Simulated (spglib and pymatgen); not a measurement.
# LuInNi structure problem

LuInNi: hexagonal, a = 7.3439 Å, b = 7.3439 Å, c = 3.6520 Å, α = 90.00°, β = 90.00°, γ = 120.00°.

Problem. Give the spacings of the planes (301) and (1 3 -2) and the angle between them.

Solution. d(301) = 1.833 Å, d(1 3 -2) = 1.269 Å, angle between normals 85.3°; both lie in the zone [-3 7 9].

Problem. Give the spacings of the planes (-1 1 0) and (232) and the angle between them.

Solution. d(-1 1 0) = 6.360 Å, d(232) = 1.140 Å, angle between normals 84.9°; both lie in the zone [2 2 -5].

Problem. Compute d for (1 0 -1) and (-2 2 1) and their interplanar angle.

Solution. d(1 0 -1) = 3.167 Å, d(-2 2 1) = 2.398 Å, angle between normals 139.2°; both lie in the zone [212].

Structure: Materials Project mp-1206494, relaxed with DFT. By spglib and pymatgen, symprec 0.01 Å.
